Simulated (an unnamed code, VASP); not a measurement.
## BN (Qingsongite) in two plane-wave programs

One calculation is typed for both programs; each brings its own data sets and cutoff. How far apart do they land?

Main program and level: unnamed code; plane waves, with VASP 6.6.1 beside it; relaxation of cell and atoms at LDA.

### Step 1. Set-up

It takes space group F-43m (No. 216, cubic). The conventional cell has a = 3.583 Å, b = 3.583 Å, c = 3.583 Å, α = 90.00°, β = 90.00°, γ = 90.00°. N has 4 B at 1.55 Å nearest. Nearest to B lie 4 N at 1.55 Å. Farther neighbours and most contacts between anions are not listed.

As a file:

```xyz
2
Lattice="0.0000 1.7916 1.7916 1.7916 0.0000 1.7916 1.7916 1.7916 0.0000" Properties=species:S:1:pos:R:3 pbc="T T T"
N     2.6874    2.6874    2.6874
B     0.0000    0.0000    0.0000
```

### Step 2. VASP: relaxation of cell and atoms, LDA

The relaxed volume is the usual yardstick between codes: its relative difference is about their pressure difference at one cell divided by the bulk modulus.

Lines of VASP's logs that name or quote its potential files are left out.

File INCAR:

```
SYSTEM = BN
PREC = Accurate
ENCUT = 560
EDIFF = 1E-07
NELM = 100
ISMEAR = 0
SIGMA = 0.03
LREAL = .FALSE.
ALGO = Normal
GGA = CA
NBANDS = 10
LORBIT = 11
LWAVE = .FALSE.
LCHARG = .FALSE.
KPAR = 4
IBRION = 2
NSW = 50
ISIF = 3
EDIFFG = -0.002
```

File POSCAR:

```
BN
1.0
    0.0000000000      1.7916040497      1.7916040497
    1.7916040497      0.0000000000      1.7916040497
    1.7916040497      1.7916040497      0.0000000000
N B
1 1
Direct
    0.7500000000      0.7500000000      0.7500000000
    0.0000000000      0.0000000000      0.0000000000
```

File KPOINTS:

```
Automatic mesh
0
Gamma
10 10 10
0 0 0
```

PAW data sets: N and B (LDA family, release 64).

Command:

```bash
$ mpirun -np 4 vasp_std
```

Numbers of over 12 decimals in the logs are rounded to 6 here.

Output:

```text
[banner, memory and clock lines left out]
running    4 mpi-ranks, on    1 nodes
 distrk:  each k-point on    1 cores,    4 groups
 distr:  one band on    1 cores,    1 groups

 POSCAR found type information on POSCAR N B
 POSCAR found :  2 types and       2 ions
 LDA part: xc-table for (Slater(with rela. corr.)+CA(PZ))
 , standard interpolation
 POSCAR, INCAR and KPOINTS ok, starting setup
 FFT: planning ... GRIDC
 FFT: planning ... GRID_SOFT
 FFT: planning ... GRID
 WAVECAR not read
 entering main loop
       N       E                     dE             d eps       ncg     rms          rms(c)
DAV:   1     0.917056988511E+01    0.91706E+01   -0.53502E+03   956   0.844E+02
DAV:   2    -0.201571502926E+02   -0.29328E+02   -0.28330E+02  1198   0.163E+02
DAV:   3    -0.205941212304E+02   -0.43697E+00   -0.43621E+00  1112   0.174E+01
DAV:   4    -0.205946141005E+02   -0.49287E-03   -0.49286E-03  1014   0.692E-01
DAV:   5    -0.205946145418E+02   -0.44131E-06   -0.44128E-06  1068   0.215E-02    0.664E+00
DAV:   6    -0.195654538290E+02    0.10292E+01   -0.33309E+00   960   0.113E+01    0.316E+00
DAV:   7    -0.194472715006E+02    0.11818E+00   -0.97736E-02  1030   0.269E+00    0.179E+00
DAV:   8    -0.194148812753E+02    0.32390E-01   -0.50580E-02  1042   0.161E+00    0.187E-01
DAV:   9    -0.194147256502E+02    0.15563E-03   -0.87361E-04  1022   0.279E-01    0.824E-02
DAV:  10    -0.194147098961E+02    0.15754E-04   -0.43925E-05  1076   0.670E-02    0.138E-02
DAV:  11    -0.194147103739E+02   -0.47780E-06   -0.17748E-06  1036   0.962E-03    0.616E-03
DAV:  12    -0.194147102997E+02    0.74237E-07   -0.50968E-07  1014   0.447E-03
   1 F= -.19414710E+02 E0= -.19414710E+02  d E =-.194147E+02
 curvature:   0.00 expect dE= 0.000E+00 dE for cont linesearch  0.000E+00
 trial: gam= 0.00000 g(F)=  0.180E-46 g(S)=  0.269E-09 ort = 0.000E+00 (trialstep = 0.100E+01)
 search vector abs. value=  0.369E-09
 reached required accuracy - stopping structural energy minimisation
```

From OUTCAR (step 2):

```text
ion  position               nearest neighbor table
   1  0.750  0.750  0.750-   2 1.55   2 1.55   2 1.55   2 1.55
   2  0.000  0.000  0.000-   1 1.55   1 1.55   1 1.55   1 1.55

  LATTYP: Found a face centered cubic cell.
 ALAT       =     3.5832080994

 Subroutine GETGRP returns: Found 24 space group operations
 (whereof 24 operations were pure point group operations)

The static configuration has the point symmetry T_d .

 Found     47 irreducible k-points:

   k-points           NKPTS =     47   k-points in BZ     NKDIM =     47   number of bands    NBANDS=     10

   dimension x,y,z NGX =    20 NGY =   20 NGZ =   20
   dimension x,y,z NGXF=    40 NGYF=   40 NGZF=   40

   ENCUT  =  560.0 eV  41.16 Ry    6.42 a.u.   4.89  4.89  4.89*2*pi/ulx,y,z

   NELECT =       8.0000    total number of electrons

 k-points in reciprocal lattice and weights: Automatic mesh
   0.00000000  0.00000000  0.00000000       0.001
   0.10000000  0.00000000  0.00000000       0.008
   0.20000000  0.00000000  0.00000000       0.008
   0.30000000  0.00000000  0.00000000       0.008
   0.40000000  0.00000000  0.00000000       0.008
   0.50000000  0.00000000  0.00000000       0.004
   0.10000000  0.10000000  0.00000000       0.006
   0.20000000  0.10000000  0.00000000       0.024
   0.30000000  0.10000000  0.00000000       0.024
[...]
-0.30000000  0.40000000  0.20000000       0.024
  -0.30000000  0.50000000  0.20000000       0.012

 average (electrostatic) potential at core
       1 -59.7990       2 -29.2034

 E-fermi :   7.8730

 k-point     1 :       0.0000    0.0000    0.0000
  band No.  band energies     occupation
      1     -12.6487      2.00000
      2       7.7242      2.00000
      3       7.7242      2.00000
      4       7.7242      2.00000
      5      16.5321      0.00000
      6      16.5321      0.00000
      7      16.5321      0.00000
      8      18.5975      0.00000
      9      32.7171      0.00000
    ...

 k-point     2 :       0.1000    0.0000    0.0000
  band No.  band energies     occupation
      1     -12.3997      2.00000
      2       6.4405      2.00000
      3       7.4605      2.00000
      4       7.4605      2.00000
      5      16.8847      0.00000
      6      16.9278      0.00000
      7      16.9278      0.00000
      8      19.3214      0.00000
      9      32.2727      0.00000
    ...

 k-point     3 :       0.2000    0.0000    0.0000
  band No.  band energies     occupation
      1     -11.6651      2.00000
      2       3.6851      2.00000
      3       6.8705      2.00000
      4       6.8705      2.00000
      5      17.3935      0.00000
      6      17.7414      0.00000
      7      17.7414      0.00000
      8      20.8554      0.00000
      9      31.5401      0.00000
    ...

  Total       -0.0000609     -0.0000609     -0.0000609      0.0000000      0.0000000     -0.0000000
  in kB       -0.0084887     -0.0084887     -0.0084887      0.0000000      0.0000000     -0.0000000
  external PRESSURE =      -0.0084887 kB  Pullay stress =       0.0000000 kB

  energy-cutoff  :      560.00
  volume of cell :       11.50
      direct lattice vectors                 reciprocal lattice vectors
     0.000000000  1.791604050  1.791604050    -0.279079521  0.279079521  0.279079521
     1.791604050  0.000000000  1.791604050     0.279079521 -0.279079521  0.279079521
     1.791604050  1.791604050  0.000000000     0.279079521  0.279079521 -0.279079521

 POSITION                                       TOTAL-FORCE (eV/Angst)
 -----------------------------------------------------------------------------------
      2.68741      2.68741      2.68741         0.000000      0.000000      0.000000
      0.00000      0.00000      0.00000        -0.000000     -0.000000     -0.000000
 -----------------------------------------------------------------------------------
    total drift:                                0.000000      0.000000      0.000000

  FREE ENERGIE OF THE ION-ELECTRON SYSTEM (eV)
  ---------------------------------------------------
  free  energy   TOTEN  =       -19.4147102997 eV

  energy  without entropy=      -19.4147102997  energy(sigma->0) =      -19.41471030

 reached required accuracy - stopping structural energy minimisation

 total charge
# of ion       s       p       d       tot
------------------------------------------
    1        1.201   2.761   0.000   3.961
    2        0.682   1.410   0.000   2.092
--------------------------------------------------
tot          1.883   4.171   0.000   6.053

[... 3 further parts left out ...]
```

CONTCAR:

```
BN
   1.00000000000000
     0.0000000000000000    1.7916040497000001    1.7916040497000001
     1.7916040497000001    0.0000000000000000    1.7916040497000001
     1.7916040497000001    1.7916040497000001    0.0000000000000000
  N               B
     1     1
Direct
     0.7500000000000000    0.7500000000000000    0.7500000000000000
     0.0000000000000000    0.0000000000000000    0.0000000000000000
```

### Step 3. The unnamed code: relaxation of cell and atoms, LDA

The unnamed code runs on its default PAW (the set named soft_2) files.

The same cell, functional (in two slightly different forms), mesh and smearing now go to the unnamed code, which takes its cutoff from its data sets.

File input.yaml:

```yaml
crystal:
  lattice:
    - [0.0, 1.7916040497, 1.7916040497]
    - [1.7916040497, 0.0, 1.7916040497]
    - [1.7916040497, 1.7916040497, 0.0]
  atoms:
    - { symbol: "N", position: [0.75, 0.75, 0.75] }
    - { symbol: B, position: [0.0, 0.0, 0.0] }
hamiltonian:
  xc: lda
  pseudopotentials: { kind: paw }
kpoints:
  mp_grid: { grid: [10, 10, 10] }
scf:
  occupations: { method: gaussian, width: 0.03 }
relax:
  f_tol: 0.01
  max_steps: 60
  cell: { stress_tol: 0.05 }
output:
  forces: true
  stress: true
  write_density: true
  write_potential: true
  elf: true
  volumetric_format: npy
```

Command:

```bash
$ dft run input.yaml --threads 4 --pin off --max-ram 9216MiB --backend cpu --events-out ev --progress --plain --runs-dir out
```

Output:

```text
Engine: dft, aarch64-unknown-linux-gnu
Pseudopotentials: kind: paw
Pseudopotential: N, paw, valence charge 5, recommended cutoff 420 eV (normal), N.paw
Pseudopotential: B, paw, valence charge 3, recommended cutoff 420 eV (normal), B.paw
Functional definition: SPW92
  exchange = slater_x
  correlation = pw_c
Crystal: 2 atoms, lattice volume = 11.502 Å³
Basis set: ecut = 420 eV, 229 PW (Γ)
Bands: 8, of which v1, the nominal top of the filled ones, is band 4 counted from 1 (3 counted from 0)
Symmetry: 24 space group operations
Space group: F-43m (ITA 216), of the structure as read, at distance tolerance 2.3e-5 Å
k-points: 47 of 1000 (time reversal used)
Non-local potential: N, projectors of the file, l = 0: 2, l = 1: 2, l = 2: 1
Non-local potential: B, projectors of the file, l = 0: 2, l = 1: 2, l = 2: 1
PAW form: soft (Blöchl's): semilocal exchange-correlation on the pseudo side does not see the compensation charge
PAW frozen core: N, regenerated for the run's functional, and the local potential with it (the file was generated under x = pbe(κ = 0.804, μ = 0.219515), c = pbe(β = 0.066725))
PAW frozen core: B, regenerated for the run's functional, and the local potential with it (the file was generated under x = pbe(κ = 0.804, μ = 0.219515), c = pbe(β = 0.066725))
PAW one-centre angular grid: N, 110 points (default); XC on 64 Gauss nodes
PAW one-centre angular grid: B, 110 points (default); XC on 64 Gauss nodes
Initial density: superposition of atomic densities (neutral atoms: chi_scale 0, normalization atom), corrected by the library's trained network
Initial wavefunctions: pseudopotential atomic-orbital guess
Functional: x = slater, c = lda
SCF iter   1: F=—  HF=-526.470134 eV  |F-HF|=—  |Δ(HF+E_count)|=         —  Δρ=7.87e-3  dr2=5.23e-3  ethr=1.77e-3  ⟨swp⟩=4.5  Hψ=2390  notcnv=0
preconditioner: auto → none  [insulator: Δε(μ)=4.328 eV  Ē_g=20.195 eV  σ=0.030 eV  W_gap=1.00  n_scr=0 (ndim 8)  ℏωp=31.0 eV  f_vac=0.000  D(μ)=0.00/eV (n_scr^D=0)  ε∞_Penn≈3.4]
SCF iter   2: F=—  HF=-526.468679 eV  |F-HF|=—  |Δ(HF+E_count)|=   1.45e-3  Δρ=3.28e-3  dr2=4.54e-4  ethr=6.53e-5  ⟨swp⟩=2.1  Hψ=960  notcnv=0
SCF iter   3: F=—  HF=-526.468538 eV  |F-HF|=—  |Δ(HF+E_count)|=   1.41e-4  Δρ=1.39e-3  dr2=7.17e-5  ethr=5.67e-6  ⟨swp⟩=2.1  Hψ=550  notcnv=0
SCF iter   4: F=—  HF=-526.468518 eV  |F-HF|=—  |Δ(HF+E_count)|=   2.00e-5  Δρ=2.96e-4  dr2=3.21e-6  ethr=8.96e-7  ⟨swp⟩=1.0  Hψ=376  notcnv=0
iter 5 did not close the SCF: its close was put off for the readings that it lacked (scf_convergence_deferred on its scf_iter line)
SCF iter   5: F=-526.468517 eV  HF=-526.468517 eV  |F-HF|=8.19e-9  |Δ(HF+E_count)|=   8.48e-7  Δρ=2.78e-5  dr2=3.25e-8  ethr=4.01e-8  ⟨swp⟩=1.1  Hψ=392  notcnv=0
SCF iter   6: F=-526.468517 eV  HF=-526.468517 eV  |F-HF|=4.09e-12  |Δ(HF+E_count)|=   3.84e-9  Δρ=1.57e-6  dr2=5.93e-11  ethr=4.06e-10  ⟨swp⟩=4.9  Hψ=1759  notcnv=0
SCF 1 converged in 6 iterations: F = -526.468517 eV  dr2 = 5.93e-11
  greatest PAW one-centre occupation: 0.782 electrons in one spin orbital (limit 2), on the N atom at site 0 (counted from 0), in its partial waves of l = 0
relax step   1: F+E_penalty+E_count = -526.46851728 eV  Δ(F+E_penalty+E_count) = +0.000e0 eV  max|allowed force component| = 3.654e-16 eV/Å  Δτ_max = 0.0000 Å  P = -0.910 GPa  Ω = 11.502 Å³  (6 SCF iters, dr2 threshold 1.00e-7 eV, accepted)
[...]
relax step   2: F+E_penalty+E_count = -526.46870067 eV  Δ(F+E_penalty+E_count) = -1.834e-4 eV  max|allowed force component| = 1.342e-16 eV/Å  Δτ_max = 0.0000 Å  P = -0.383 GPa  Ω = 11.487 Å³  energy of the carried Pulay correction = +1.239e-4 eV  (3 SCF iters, dr2 threshold 2.00e-7 eV, accepted)
[...]
relax step   3: F+E_penalty+E_count = -526.46880290 eV  Δ(F+E_penalty+E_count) = -1.022e-4 eV  max|allowed force component| = 1.064e-16 eV/Å  Δτ_max = 0.0000 Å  P = +0.006 GPa  Ω = 11.476 Å³  energy of the carried Pulay correction = +2.139e-4 eV  (3 SCF iters, dr2 threshold 2.00e-7 eV, accepted)
[...]
relax step   4: F+E_penalty+E_count = -526.46876948 eV  Δ(F+E_penalty+E_count) = +3.342e-5 eV  max|allowed force component| = 8.789e-17 eV/Å  Δτ_max = 0.0000 Å  P = -0.017 GPa  Ω = 11.476 Å³  stress off target by 1.70e-2 GPa  SCF on the basis re-selected at this cell (its energy is not comparable with the rows above)  (5 SCF iters)
basis re-selected at this cell: Δ(F+E_penalty+E_count) = +3.342e-5 eV, ΔP = -0.023 GPa vs the last step (what re-selecting the basis moved, of the pressure what is left beyond the Pulay correction that the steps carried, after the strain that the cell walked since its last selection, with what the two solves' SCF thresholds leave and, on support functions, any second-order correction that the steps lacked; it is no m [...]
SCF converged after 5 iterations
Free energy (F): -526.468769 eV
Harris-Foulkes:  -526.468769 eV  (|F-HF|=0.00e0)
Internal energy: -526.468769 eV  (E = F + TS)
E sigma→0 (E₀):  -526.468769 eV
Fermi energy:    13.588606 eV
--- Per-component energies (eV) ---
  E_band       = 27.369881
  E_kinetic    = 186.869409
  E_local      = -173.757605  (includes V_loc(G=0)·N_el)
  E_nonlocal   = 58.778015
  E_hartree    = 47.869191
  E_xc         = -92.987493
  E_vxc        = -116.098690  (∫ρ·V_xc dr)
  E_paw        = -191.533822  (= ΣΔE_a)
  E_vpaw       = -24.159728  (= ΣTr[D̂ρ^β])
  E_aug_tail   = 0.000098  (compensation charges beyond the density's cutoff)
  E_ewald      = -361.832441
  E_core_change = 0.125878  (= ΣΔE_core)
  E_smearing   = -0.000000  (= −TS)
  E_closure    = 0.000000  (closes the sum)
  Σ components = -526.468769   (vs F -526.468769, Δ=0.00e0)
--- Forces (eV/Å), atoms counted from 1 ---
  atom   1  N      0.00000000     0.00000000     0.00000000
  atom   2  B     -0.00000000     0.00000000     0.00000000
  max |Σ_I F_I| component: 1.20e-16 eV/Å
--- Stress (GPa, compression-positive) ---
       -0.016965      -0.000000      -0.000000
       -0.000000      -0.016965       0.000000
       -0.000000       0.000000      -0.016965
  P = ⅓ Tr σ = -0.0170 GPa (-0.170 kbar)
--- Band table (eV; the first three rows and the last of 47) ---
  k-point 0: bands = ["-9.0137", "11.3929", "11.3929", "11.3929", "20.2225", "20.2225", "20.2225", "22.2690"]
  k-point 1: bands = ["-8.7640", "10.1066", "11.1266", "11.1266", "20.5727", "20.6178", "20.6178", "22.9977"]
  k-point 2: bands = ["-8.0276", "7.3475", "10.5357", "10.5357", "21.0793", "21.4313", "21.4313", "24.5372"]
  k-point 46: bands = ["-2.8602", "3.3700", "4.6025", "4.7687", "20.1407", "24.5390", "25.7517", "27.6612"]
--- Relaxed structure (3 steps of the walk, 3 accepted, 1 SCFs on fresh bases) ---
  F+E_penalty+E_count = -526.46876948 eV   max|allowed force component| = 8.789e-17 eV/Å   (the final SCF, on the basis selected at the relaxed cell)
  cell:  # Å, volume = 11.4760 Å³
    - [0, 1.790277, 1.790277]
    - [1.790277, 0, 1.790277]
    - [1.790277, 1.790277, 0]
  atoms:
    - { symbol: N, position: [0.75, 0.75, 0.75] }
    - { symbol: B, position: [0, 0, 0] }
```

The job ended after 1 s (4 threads of Arm Neoverse V1, shared host; peak memory 0.27 GiB; 2.9 s of CPU time).

### Step 4. Comparison

Known differences besides the PAW data sets themselves: the two LDA forms differ slightly; both relaxations stop at a tolerance, which leaves soft axes loose, and VASP keeps its plane-wave basis; the cutoff is 420 eV in the unnamed code and 560 eV in VASP; the unnamed code makes its cores anew for this functional, VASP keeps those of its LDA data sets; the unnamed code adds a Pulay correction to the stress that steers its cell, VASP none. Total energies have different zeros and are not compared.

Both answers:

```csv
quantity,unnamed code,VASP,difference
volume (Å³),11.48,11.50,-0.22 %
"edge a after relaxation, in the typed setting (Å)",2.532,2.534,-0.07 %
```

The walks stopped with -0.02 GPa left in the unnamed code and 0.00 GPa in VASP; each walk ends within a tolerance, so the volume difference is uncertain by about these residues over the bulk modulus, most in soft cells.

### Step 5. Results

```
difference in volume (relaxation of cell and atoms, LDA) : -0.22 %
```

In words: The difference in volume is -0.22 % (relaxation of cell and atoms, LDA), within the 1.2 % picked in this series as the mark of a large difference, as far as the stopping tolerances let one tell. Differences of this kind measure data sets and numerical settings, not the functional's error against experiment.

[Lines on the potential files, build, host, timing and source positions are cut from VASP's logs without a mark.]

[Logs are printed without paths, hosts, clocks, repeated set-up lines and the standing remarks that a program may print on its own settings, such as how far it seeks lower states.]

[Hosts, paths, dates, database ids (printed as entryN), source tags and the programs' standing remarks are cut or masked in the printed files.]
